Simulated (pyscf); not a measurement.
PySCF, gas phase, ωB97X-D3(BJ)/def2-SVP geometries.

Question: For the elementary gas-phase step `[NH2][Ga]([NH2])[NH2]` + `[GeH4]` → `[NH2][GaH][NH2]` + `[NH2][GeH3]` (singlet surface; Ga–N, Ge–H broken, Ga–H, Ge–N formed), what barrier and reaction energy does ωB97M-D3(BJ)/def2-TZVP give, measured from the separated reactants?

Answer: ΔE‡ = 17.5 kcal/mol, ΔE = +6.4 kcal/mol. Zero-point energy shifts the barrier by +2.7 kcal/mol. It is a four-centre exchange, with an imaginary mode of 325i cm⁻¹. On the product side the descent ends in an adduct with a Ga–N contact, 19.3 kcal/mol under the separated species and 25.9 kcal/mol under the saddle at ωB97X-D3(BJ)/def2-TZVP. What is counted as broken (Ga–N) persists as a longer contact in the product adduct; parting that adduct is a step of its own. At ωB97X-D3(BJ)/def2-TZVP the barrier from the zero used here is 13.2 kcal/mol. This is the saddle that the search found; another between the same sides may lie lower. Elements up to Kr have no core potential and no relativistic terms here.
